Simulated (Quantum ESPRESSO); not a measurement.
Cs2CaCl4, space group I4/mmm (No. 139):

```xyz
7
Lattice="-2.6958 2.6958 8.6552 2.6958 -2.6958 8.6552 2.6958 2.6958 -8.6552" Properties=species:S:1:pos:R:3 pbc="T T T"
Cs     0.0000     0.0000     6.1708
Cs     0.0000     0.0000    11.1396
Ca     0.0000     0.0000     0.0000
Cl     0.0000     0.0000     2.7290
Cl     0.0000     0.0000    14.5814
Cl     0.0000     2.6958     0.0000
Cl     2.6958     0.0000     0.0000
```
The geometry is a computed Materials Project entry, not a measured one. It is Cs2CaCl4 in I4/mmm; whether this form has been observed was not checked. Stability against distortions was not tested.

```
site  Wyckoff letter  site symmetry
----  --------------  -------------
Cs                 e            4mm
Ca                 a          4/mmm
Cl1                e            4mm
Cl2                c            mmm
```

Cores are frozen. Against all-electron runs on small test molecules, this scheme's |Vzz| missed by −3 to −9 % on Cl. Cs, Ca had no test against all-electron runs. Spin–orbit coupling is left out, a limit on Cs.

### Question
Where does symmetry force the field gradient to vanish or to be axial, and what does PBE PAW (JTH datasets; density from pw.x of a modified build of Quantum ESPRESSO, gradients reconstructed from it by a script) give?

### Answer
```tsv
site	by symmetry	Vzz (a.u.)	η_Q
Cs	axial, η = 0 (an axis of order 3 or more)	-0.195	0.00
Ca	axial, η = 0 (an axis of order 3 or more)	-0.070	0.00
Cl1	axial, η = 0 (an axis of order 3 or more)	0.189	0.00
Cl2	η is free	0.358	0.29
```
